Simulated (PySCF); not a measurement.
Precursor series Mo F-CH3. All species are isolated molecules in the gas phase. One relaxed conformer stands for each flexible species; it need not be the lowest.

The numbers are results of TPSSh-D3(BJ)/def2-TZVP // BP86-D3(BJ)/def2-SVP in PySCF, not measurements. 

| species | charge on the central atom (Mulliken) (e) | coordination number | LUMO (eV) | HOMO–LUMO gap (eV) |
|---|---|---|---|---|
| 0 of 6 F replaced by CH3 ([Mo(F)6]) | ___ | 6 | ___ | 5.42 |
| 1 of 6 F replaced by CH3 ([Mo(F)5(CH3)]) | ___ | 6 | -5.42 | ___ |
| 3 of 6 F replaced by CH3 ([Mo(F)3(CH3)3]) | ___ | 6 | -3.96 | 3.86 |
| 4 of 6 F replaced by CH3 | 1.11 | 6 | -3.43 | 3.92 |
| 5 of 6 F replaced by CH3 ([Mo(F)(CH3)5]) | 0.96 | 6 | -3.02 | ___ |
| 6 of 6 F replaced by CH3 ([Mo(CH3)6]) | 0.82 | 6 | -2.60 | 3.76 |

Task: Some entries are withheld; supply them.

Result: 
- 0 of 6 F replaced by CH3 ([Mo(F)6]), charge on the central atom (Mulliken) (e): 2.04
- 0 of 6 F replaced by CH3 ([Mo(F)6]), LUMO (eV): -6.25
- 1 of 6 F replaced by CH3 ([Mo(F)5(CH3)]), charge on the central atom (Mulliken) (e): 1.70
- 1 of 6 F replaced by CH3 ([Mo(F)5(CH3)]), HOMO–LUMO gap (eV): 3.51
- 3 of 6 F replaced by CH3 ([Mo(F)3(CH3)3]), charge on the central atom (Mulliken) (e): 1.33
- 5 of 6 F replaced by CH3 ([Mo(F)(CH3)5]), HOMO–LUMO gap (eV): 3.77
